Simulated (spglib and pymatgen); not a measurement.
## Rb₂P₂Pd structure problem

This cell was written in a non-standard basis with a shifted origin.

```cif
data_P4Pd2Rb4
_chemical_formula_sum 'P4 Pd2 Rb4'
_space_group_name_H-M_alt 'P 1'
_space_group_IT_number 1
_cell_length_a 8.94694
_cell_length_b 10.01738
_cell_length_c 6.60085
_cell_angle_alpha 70.763
_cell_angle_beta 137.542
_cell_angle_gamma 130.547
loop_
_space_group_symop_operation_xyz
  'x, y, z'
loop_
_atom_site_label
_atom_site_type_symbol
_atom_site_fract_x
_atom_site_fract_y
_atom_site_fract_z
_atom_site_occupancy
P1 P 0.68638 0.63747 0.35331 1
P2 P 0.60882 0.05991 0.06453 1
P3 P 0.68638 0.63747 0.68033 1
P4 P 0.60882 0.05991 0.39155 1
Pd1 Pd 0.14760 0.84869 0.87243 1
Pd2 Pd 0.64760 0.84869 0.37243 1
Rb1 Rb 0.05672 0.00781 0.20199 1
Rb2 Rb 0.23848 0.68957 0.54287 1
Rb3 Rb 0.32240 0.27349 0.83483 1
Rb4 Rb 0.97280 0.42389 0.91003 1
```

Q: What is the symmetry of this crystal? Give space group, standard cell and sites.

A: Orthorhombic, point group mmm, Pearson symbol oS20; the primitive cell holds 10 atoms. Sites, in one of the equivalent choices of origin:

Space group Cmcm (No. 63); a = 6.6009 Å, b = 14.5573 Å, c = 6.0396 Å, α = β = γ = 90.00°

```json
[
 {"atom": "Rb", "site": "4c", "symmetry": "m2m", "x": "0.0000", "y": "0.2124", "z": "0.7500"},
 {"atom": "Rb", "site": "4c", "symmetry": "m2m", "x": "0.0000", "y": "0.4204", "z": "0.2500"},
 {"atom": "P", "site": "8g", "symmetry": "..m", "x": "0.1635", "y": "0.1056", "z": "0.2500"},
 {"atom": "Pd", "site": "4a", "symmetry": "2/m..", "x": "0.0000", "y": "0.0000", "z": "0.0000"}
]
```

Structure: Materials Project mp-1205714, relaxed with DFT. (spglib and pymatgen; tolerance 0.01 Å.)
